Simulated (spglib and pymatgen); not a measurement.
Simulated powder pattern, Cu Kα, λ = 1.54184 Å (kinematic, ideal powder, no thermal factors, no anomalous dispersion; the 14 strongest lines at most, above 1 %, up to 2θ = 90°):

```
2θ (°)  I/Imax (%)
------  ----------
23.63          4.4
29.04          100
33.66           61
36.79          1.1
41.54          1.6
44.19          1.4
48.34           42
57.39           42
60.20           14
67.56          1.2
70.77          6.3
78.26           17
80.70           17
```

**Question.** Pick the candidate that matches the pattern.
(A) Ca6In2NF, Fm-3m (No. 225), a = b = c = 9.9610 Å, α = β = γ = 90.00°
(B) InH5(NF)2, P2₁/c (No. 14), a = 7.8375 Å, b = 5.4793 Å, c = 11.2856 Å, α = γ = 90.00°, β = 128.66°
(C) Sr6In2NF, Fm-3m (No. 225), a = b = c = 10.6500 Å, α = β = γ = 90.00°
(D) Ba6In2NF, Fm-3m (No. 225), a = b = c = 11.2721 Å, α = β = γ = 90.00°

**Answer.** C, Sr6In2NF, Fm-3m (No. 225), a = b = c = 10.6500 Å, α = β = γ = 90.00°

Other candidates: InH5(NF)2, DFT-relaxed, Materials Project mp-733932; Ca6In2NF, DFT-relaxed, Materials Project mp-989404; Ba6In2NF, DFT-relaxed, Materials Project mp-996942.

Coordinates from mp-989402 of the Materials Project (computed, not measured). (spglib and pymatgen; tolerance 0.01 Å.)
